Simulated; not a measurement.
Input file for the program: U-wB97X-V/def2-TZVPP on SiF, 2S+1 = 2, a spin state set in the input, which need not be the lowest, a point of a bond scan (R = 1.617 Å).

Input for the program:
```yaml
crystal:
  periodic: [false, false, false]
  atoms:
    - {symbol: F, position_ang: [0.00000000, 0.00000000, 0.00000000]}
    - {symbol: Si, position_ang: [0.00000000, 0.00000000, 1.61746200]}
basis:
  gaussian:
    orbitals: def2-TZVPP
    pivot_positions_ang: [[0.00000000, 0.00000000, 0.00000000], [0.00000000, 0.00000000, 1.61746200]]
hamiltonian:
  xc: {name: wB97X-V}
magnetization: {spin_polarized: true, initial_magnetization: 1}
output: {forces: true, orbitals: {seedname: ./end}}
```

Q: What total energy does the run end on?

A: -389.2782 hartree.
